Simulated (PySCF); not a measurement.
Gas-phase reaction: InF3 → InF + 2 F

Energies from PySCF, thermal terms from the rigid-rotor harmonic-oscillator model, ideal gas at 1 bar. † marks an energy on the PBE0/def2-TZVP geometry and frequencies. MP2 freezes the core. Open shells (unrestricted): F (multiplicity 2); the rest are closed-shell singlets. Spin-orbit splitting is ignored; it lowers the true energy and changes the entropy of F. In: scalar-relativistic def2 core potential, no spin-orbit coupling. MP2 isn't extrapolated to the basis-set limit.

ωB97M-V/def2-TZVP† gives ΔH°(298 K) = 674 kJ.

Task: What do MP2/def2-TZVPP†, PBE0/def2-QZVP†, PBE/def2-TZVP† give?

Result: MP2/def2-TZVPP†: 705 kJ; PBE0/def2-QZVP†: 656 kJ; PBE/def2-TZVP†: 693 kJ. For scale, ΔH°(298 K) is 674 kJ at this level, 684 kJ at ωB97X-V/def2-TZVP†, and runs from 414 to 828 kJ over the 18 levels computed.
